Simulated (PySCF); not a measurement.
Si(H)2(OH)(OEt), C₂H₈O₂Si, SMILES O([SiH2]O)CC, PBE0/def2-SVP optimised geometry. Atoms within 1.6 Å of the plane z = 0.6 Å (x, y, z in Å): Si1 (-0.07, -0.55, 0.00), O2 (-0.49, 1.06, 0.00), O3 (-0.65, -1.37, 1.32), H6 (1.42, -0.55, 0.00), H8 (-1.42, 1.26, -0.12).

Method: PySCF with PBE0/def2-TZVP.

Map of the Laplacian of the electron density (e/bohr⁵), clipped to [-1.50, 1.50] on the plane z = 0.6 Å:

```
|                             |
|                             |
|                             |
|                             |
|                             |
|                             |
|                             |
|          ....               |
|         ..:-:.              |
|         .:---:.             |
|         .:-:-:.             |
|         .:---:.             |
|          ..:..              |
|                             |
|             ..              |
|            .=*:             |
|            :@@+             |
|            .*@-             |
|         .....:.             |
|         .::..               |
|         .:-:..              |
|         .:::.               |
|          ...                |
|                             |
|                             |
|                             |
|                             |
|                             |
|                             |
```
Scale: ten equal steps from -0.005 (start of ' ') to 1.50 (end of '@'), in the order ' .:-=+*#%@'; x runs from -3.50 to 3.50, y from -3.50 (bottom) to 3.50 (top).
